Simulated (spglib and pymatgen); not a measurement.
## Sc2Si2Ru in C2/m

Space group C2/m (No. 12); a = 10.069 Å, b = 4.079 Å, c = 9.499 Å, α = γ = 90.00°, β = 118.14°

```tsv
atom	site	symmetry	x	y	z
Sc	4i	m	0.1824	0.0000	0.1079
Sc	4i	m	0.0039	0.0000	0.6761
Si	4i	m	0.4890	0.0000	0.1219
Si	4i	m	0.3601	0.0000	0.4360
Ru	4i	m	0.2698	0.0000	0.6290
```

**Question.** How many optical modes are there at Γ, of which symmetry, and which show in IR and Raman spectra?

**Answer.** Point group 2/m, 10 atoms in the primitive cell, 30 modes. Γ = 10Ag + 5Bg + 5Au + 10Bu. Acoustic: Au + 2Bu. IR active: 4Au + 8Bu. Raman active: 10Ag + 5Bg. Silent: none. (Labels as in phonopy's character tables, standard setting.)

Structure: Materials Project mp-13583, relaxed with DFT. Analysis: spglib and pymatgen, 0.01 Å.
